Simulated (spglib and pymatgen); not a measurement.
# NaBi3 structure problem

Space group P6₃/mmc (No. 194); a = b = 6.933 Å, c = 5.790 Å, α = β = 90.00°, γ = 120.00°

```tsv
atom	site	symmetry	x	y	z
Na	2d	-6m2	0.6667	0.3333	0.2500
Bi	6h	mm2	0.1651	0.3303	0.2500
```

### Question
Which reflections appear in the electron diffraction pattern down [100]?

### Answer
one of each Friedel pair, out to 0.61 1/Å (kinematic intensities, thin crystal, no double diffraction; above 0.5 % of the strongest):

```csv
hkl,g (1/Å),d (Å),I (%)
010,0.167,6.004,2.7
011,0.240,4.168,5.6
0 1 -1,0.240,4.168,5.6
020,0.333,3.002,26
002,0.345,2.895,100
021,0.375,2.665,67
0 2 -1,0.375,2.665,67
012,0.383,2.608,1.5
0 1 -2,0.383,2.608,1.5
022,0.480,2.084,15
0 2 -2,0.480,2.084,15
030,0.500,2.001,3.6
013,0.544,1.837,2.2
0 1 -3,0.544,1.837,2.2
032,0.607,1.646,2.5
0 3 -2,0.607,1.646,2.5
```

Coordinates from mp-972941 of the Materials Project (computed, not measured). Analysis: spglib and pymatgen, 0.01 Å.
